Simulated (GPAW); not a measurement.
## Input and output of a self-consistent single point for InRh (P1, 2 atoms in the cell) (GPAW)

Level of theory: LDA (Perdew-Wang 92), GPAW PAW datasets LDA (gpaw-data 1.0.1) (plane waves; GPAW 25.7.0).

This input was run:

```python
from ase import Atoms
from ase.units import GPa
from gpaw import GPAW

atoms = Atoms(['In', 'Rh'],
              cell=[[3.196000, 0.000000, 0.000000],
                    [0.000000, 3.196000, 0.000000],
                    [0.000000, 0.000000, 3.196000]],
              scaled_positions=[[0.498500, 0.505773, 0.503462],
                                [0.001500, -0.005773, -0.003462]],
              pbc=True)

calc = GPAW(mode={'name': 'pw', 'ecut': 600},
            xc='LDA',
            kpts=(7, 7, 7),
            occupations={'name': 'methfessel-paxton', 'width': 0.1, 'order': 1},
            nbands=-10,
            convergence={'density': 1e-05, 'energy': 1e-05},
            symmetry={'symmorphic': False, 'tolerance': 0.0005},
            maxiter=100)

atoms.calc = calc

energy = atoms.get_potential_energy()
print('Energy (eV):', round(energy, 6))
forces = atoms.get_forces()
print('Forces (eV/Ang):')
print(forces.round(5))
stress = atoms.get_stress()
print('Stress (GPa, Voigt):', (stress / GPa).round(4))
```

Log, with long lists cut:

```
Input parameters:
  convergence: {density: 1e-05,
                energy: 1e-05}
  kpts: [7 7 7]
  maxiter: 100
  mode: {ecut: 600,
         name: pw}
  nbands: -10
  occupations: {name: methfessel-paxton,
                order: 1,
                width: 0.1}
  symmetry: {symmorphic: False,
             tolerance: 0.0005}

species:
  In:
    name: Indium
    Z: 49.0
    valence: 13
    core: 36
    charge: 0.0
    file: In.LDA.gz

    # Using partial waves for In as LCAO basis

  Rh:
    name: Rhodium
    Z: 45.0
    valence: 15
    core: 30
    charge: 0.0
    file: Rh.LDA.gz

    # Using partial waves for Rh as LCAO basis

Reference energy: -289843.420655  # eV

Spin-paired calculation

Convergence criteria:
 Maximum [total energy] change in last 3 cyles: 1e-05 eV / valence electron
 Maximum integral of absolute [dens]ity change: 1e-05 electrons / valence electron
 Maximum integral of absolute [eigenst]ate change: 4e-08 eV^2 / valence electron
 Maximum number of scf [iter]ations: 100

Symmetries present (total): 1
Symmetries with fractional translations: 0
343 k-points: 7 x 7 x 7 Monkhorst-Pack grid
172 k-points in the irreducible part of the Brillouin zone
       k-points in crystal coordinates                weights
   0:     0.00000000    0.00000000    0.00000000          1/343
   1:     0.00000000    0.00000000    0.14285714          2/343
   2:     0.00000000    0.00000000    0.28571429          2/343
   [... 7 lines left out ...]
          ...
 171:     0.42857143    0.42857143    0.42857143          2/343

Wave functions: Plane wave expansion
  Cutoff energy: 600.000 eV
  Number of coefficients (min, max): 1045, 1097
  Pulay-stress correction: 0.000000 eV/Ang^3 (de/decut=0.000000)

Occupation numbers: Methfessel-Paxton:
  width: 0.1000  # eV
  order: 1

Eigensolver

Densities:
  Coarse grid: 20*20*20 grid
  Fine grid: 40*40*40 grid
  Total Charge: 0.000000

Density mixing:
  Method: separate
  Backend: pulay
  Linear mixing parameter: 0.05
  old densities: 5
  Damping of long wavelength oscillations: 50

Hamiltonian:
  XC and Coulomb potentials evaluated on a 40*40*40 grid
  External potential:
    NoExternalPotential

Number of atoms: 2
Number of atomic orbitals: 21
Number of bands in calculation: 24
Number of valence electrons: 28
Bands to converge: occupied

Density initialized from atomic densities
  21 bands from LCAO basis set
  3 bands from random numbers

Atomic positions and initial magnetic moments

Positions:
   0 In     1.593206    1.616451    1.609065    ( 0.0000,  0.0000,  0.0000)
   1 Rh     0.004794   -0.018451   -0.011065    ( 0.0000,  0.0000,  0.0000)

Unit cell:
           periodic     x           y           z      points  spacing
  1. axis:    yes    3.196000    0.000000    0.000000    20     0.1598
  2. axis:    yes    0.000000    3.196000    0.000000    20     0.1598
  3. axis:    yes    0.000000    0.000000    3.196000    20     0.1598

  Lengths:   3.196000   3.196000   3.196000
  Angles:   90.000000  90.000000  90.000000

Effective grid spacing dv^(1/3) = 0.1598

     iter     time        total  log10-change:
                         energy   eigst   dens
iter:   1 --:--:--   -13.425263
iter:   2 --:--:--   -13.385551   -1.62  -1.46
iter:   3 --:--:--   -13.359037   -1.58  -1.48
iter:   4 --:--:--   -13.269022   -3.45  -1.69
iter:   5 --:--:--   -13.112291   -2.48  -1.77
iter:   6 --:--:--   -13.111179   -3.95  -2.38
iter:   7 --:--:--   -13.096233   -3.67  -2.44
iter:   8 --:--:--   -13.095486   -4.24  -2.90
iter:   9 --:--:--   -13.095789   -4.45  -3.21
iter:  10 --:--:--   -13.095335   -5.18  -3.40
iter:  11 --:--:--   -13.095332   -6.69  -4.19
iter:  12 --:--:--   -13.095324c  -7.25  -4.17
iter:  13 --:--:--   -13.095322c  -8.18c -4.13
iter:  14 --:--:--   -13.095311c  -6.77  -4.12
iter:  15 --:--:--   -13.095314c  -7.59c -4.14
iter:  16 --:--:--   -13.095314c  -7.74c -4.15
iter:  17 --:--:--   -13.095314c  -9.13c -4.19
iter:  18 --:--:--   -13.095309c  -7.13  -4.19
iter:  19 --:--:--   -13.095309c  -7.67c -4.26
iter:  20 --:--:--   -13.095308c  -8.04c -4.35
iter:  21 --:--:--   -13.095309c  -7.94c -4.45
iter:  22 --:--:--   -13.095309c  -9.31c -4.59
iter:  23 --:--:--   -13.095308c  -7.61c -4.64
iter:  24 --:--:--   -13.095308c  -8.85c -4.82
iter:  25 --:--:--   -13.095308c  -8.56c -4.94
iter:  26 --:--:--   -13.095308c  -9.24c -5.18c

Converged after 26 iterations.

Dipole moment: (-0.095735, 0.368061, 0.220883) |e|*Ang

Energy contributions relative to reference atoms: (reference = -289843.420655)

Kinetic:        +13.549521
Potential:      -12.096055
External:        +0.000000
XC:             -14.415252
Entropy (-ST):   -0.002575
Local:           -0.131805
SIC:             +0.000000
--------------------------
Free energy:    -13.096166
Extrapolated:   -13.095308

Showing only first 2 kpts
 Kpt  Band  Eigenvalues  Occupancy
  0    12      9.58928    2.00000
  0    13      9.58988    2.00000
  0    14     15.26327    0.00000
  0    15     15.26567    0.00000

  1    12      9.24112    2.00000
  1    13      9.56686    2.00000
  1    14     13.59389   -0.00000
  1    15     16.04469    0.00000

Fermi level: 10.87561

No gap
No difference between direct/indirect transitions
Energy (eV): -13.095308

Forces in eV/Ang:
  0 In    0.05390   -0.20607   -0.12414
  1 Rh   -0.05404    0.20662    0.12447

Stress tensor:
     0.031212     0.000301     0.000181
     0.000301     0.031933    -0.000695
     0.000181    -0.000695     0.031438
Stress (GPa, Voigt): [ 5.0007  5.1162  5.037  -0.1113  0.0291  0.0483]
```

The run converged in 26 iterations. GPAW prints stress with tension positive.

The starting cell comes from a database of published, mostly measured structures (it also holds non-ambient and calculated ones), without a prior relaxation at this level. Its atoms were displaced at random from the sites of space group no. 221. Spin polarisation is off. With a pressure of about -5 GPa the cell is away from its equilibrium volume at this level.

Cost on one core of a shared machine: roughly 2 min.
